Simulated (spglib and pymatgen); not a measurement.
Space group P4/mmm (No. 123); a = 3.9447 Å, b = 3.9447 Å, c = 9.3725 Å, α = 90.00°, β = 90.00°, γ = 90.00°

```json
[
 {"atom": "Gd", "site": "1a", "symmetry": "4/mmm", "x": "0.0000", "y": "0.0000", "z": "0.0000"},
 {"atom": "Bi", "site": "2h", "symmetry": "4mm", "x": "0.5000", "y": "0.5000", "z": "0.2699"},
 {"atom": "Br", "site": "1b", "symmetry": "4/mmm", "x": "0.0000", "y": "0.0000", "z": "0.5000"},
 {"atom": "O", "site": "4i", "symmetry": "2mm.", "x": "0.0000", "y": "0.5000", "z": "0.1516"}
]
```

Question: Compute the powder pattern for Co Kα radiation (λ = 1.79026 Å).

Answer: Simulated powder pattern, Co Kα, λ = 1.79026 Å (kinematic, ideal powder, no thermal factors, no anomalous dispersion; the 30 strongest lines at most, above 1 %, up to 2θ = 90°):

```csv
2θ (°),d (Å),I/Imax (%),hkl
10.96,9.372,3.6,(001)
22.02,4.686,6.1,(002)
26.23,3.945,7.2,(100)
28.51,3.636,6.0,(101)
33.30,3.124,1.6,(003)
34.51,3.018,100,(102)
37.44,2.789,34,(110)
43.86,2.397,2.7,(112)
44.92,2.343,9.2,(004)
50.96,2.081,6.9,(113)
52.76,2.015,1.3,(104)
53.98,1.972,18,(200)
59.00,1.818,2.0,(202)
59.86,1.794,22,(114)
60.98,1.764,1.7,(210)
62.17,1.734,1.5,(211)
63.84,1.693,4.5,(105)
64.92,1.668,1.3,(203)
65.66,1.651,34,(212)
70.25,1.556,1.0,(115)
72.77,1.509,9.8,(204)
76.10,1.452,8.1,(106)
79.86,1.395,6.1,(220)
83.91,1.339,1.1,(007)
88.34,1.285,4.1,(215)
89.82,1.268,1.2,(107)
89.99,1.266,8.0,(302)
```

The structure is the DFT-relaxed one (GGA, GGA+U or r2SCAN) of Materials Project entry mp-562809. By spglib and pymatgen, symprec 0.01 Å.
